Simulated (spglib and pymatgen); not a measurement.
Simulated powder pattern, Co Kα, λ = 1.79026 Å (kinematic, ideal powder, no thermal factors, no anomalous dispersion; the 14 strongest lines at most, above 1 %, up to 2θ = 90°):

```csv
2θ (°),I/Imax (%)
30.16,17
36.37,19
37.22,16
42.48,25
47.95,13
48.58,76
48.63,100
53.05,26
55.98,18
57.69,36
60.55,19
66.55,9.2
74.71,13
75.24,13
```

**Question.** Pick the candidate that matches the pattern.
A. Nd2Si3Rh, P6₃/mmc (No. 194), a = b = 8.2776 Å, c = 8.3358 Å, α = β = 90.00°, γ = 120.00°
B. NdSi2Ni9, I4₁/amd, origin choice 1 (No. 141), a = b = 9.7307 Å, c = 6.1444 Å, α = β = γ = 90.00°
C. Eu3(SiNi3)2, Im-3m (No. 229), a = b = c = 8.8903 Å, α = β = γ = 90.00°
D. Tb2Si5Ni3, Ibam (No. 72), a = 9.5401 Å, b = 11.0716 Å, c = 5.6454 Å, α = β = γ = 90.00°

**Answer.** B, NdSi2Ni9, I4₁/amd, origin choice 1 (No. 141), a = b = 9.7307 Å, c = 6.1444 Å, α = β = γ = 90.00°

Other candidates: Nd2Si3Rh, DFT-relaxed, Materials Project mp-5082; Tb2Si5Ni3, DFT-relaxed, Materials Project mp-15204; Eu3(SiNi3)2, DFT-relaxed, Materials Project mp-1191000.

Coordinates from mp-1190833 of the Materials Project (computed, not measured). By spglib and pymatgen, symprec 0.01 Å.
